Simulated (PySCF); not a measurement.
Gas-phase reaction: 2 CH₃ = 2 H₂ + C₂H₂ (acetylene)

Computed with PySCF and rigid-rotor harmonic-oscillator thermochemistry at 1 bar. Table values come from the NASA 1993 polynomials. † marks an energy on the PBE0/def2-TZVP geometry and frequencies; other levels use their own. Open shells (unrestricted): CH₃ (multiplicity 2); the rest are closed-shell singlets. B3LYP is the form with VWN-RPA correlation. The harmonic model lacks anharmonicity and excited electronic states, which grow with temperature; levels with a mode under 35 cm⁻¹ are left out.

```tsv
level	ΔH°(298 K), kJ	minus table	ΔG°(2000 K), kJ
table	-65.6	-	-253.3
B3LYP/def2-TZVP†	-43.0	22.6	-221.9
BLYP/def2-TZVP†	-68.5	-2.9	-247.4
PBE/def2-SVP	-33.2	32.4	-208.3
PBE/def2-TZVP†	-44.6	21.0	-223.4
PBE0/def2-QZVP†	-11.7	53.9	-190.6
PBE0/def2-SVP†	1.6	67.2	-177.3
ωB97X-V/def2-TZVP†	-39.2	26.4	-218.1
```
